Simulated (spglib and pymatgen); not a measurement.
# TbFeGe$_{2}$ structure problem

Consider the following.

```yaml
crystal:
  lattice:
    - [2.08622, -8.15826, 0.00000]
    - [2.08622, 8.15826, 0.00000]
    - [0.00000, 0.00000, 4.30419]
  atoms:
    - { symbol: Tb, position: [0.89348, 0.10652, 0.25000] }
    - { symbol: Tb, position: [0.10652, 0.89348, 0.75000] }
    - { symbol: Fe, position: [0.68427, 0.31573, 0.25000] }
    - { symbol: Fe, position: [0.31573, 0.68427, 0.75000] }
    - { symbol: Ge, position: [0.54416, 0.45584, 0.25000] }
    - { symbol: Ge, position: [0.45584, 0.54416, 0.75000] }
    - { symbol: Ge, position: [0.25295, 0.74705, 0.25000] }
    - { symbol: Ge, position: [0.74705, 0.25295, 0.75000] }
```

### Question
What is the symmetry of this crystal? Give space group, standard cell and sites.

### Answer
Orthorhombic, point group mmm, Pearson symbol oS16; the primitive cell holds 8 atoms. Sites, in one of the equivalent choices of origin:

Space group Cmcm (No. 63); a = 4.1724 Å, b = 16.3165 Å, c = 4.3042 Å, α = β = γ = 90.00°

| atom | site | symmetry | x | y | z |
|---|---|---|---|---|---|
| Tb | 4c | m2m | 0.0000 | 0.1065 | 0.2500 |
| Fe | 4c | m2m | 0.0000 | 0.3157 | 0.2500 |
| Ge | 4c | m2m | 0.0000 | 0.4558 | 0.2500 |
| Ge | 4c | m2m | 0.0000 | 0.7470 | 0.2500 |

Structure: Materials Project mp-1078707, relaxed with DFT. Analysis: spglib and pymatgen, 0.01 Å.
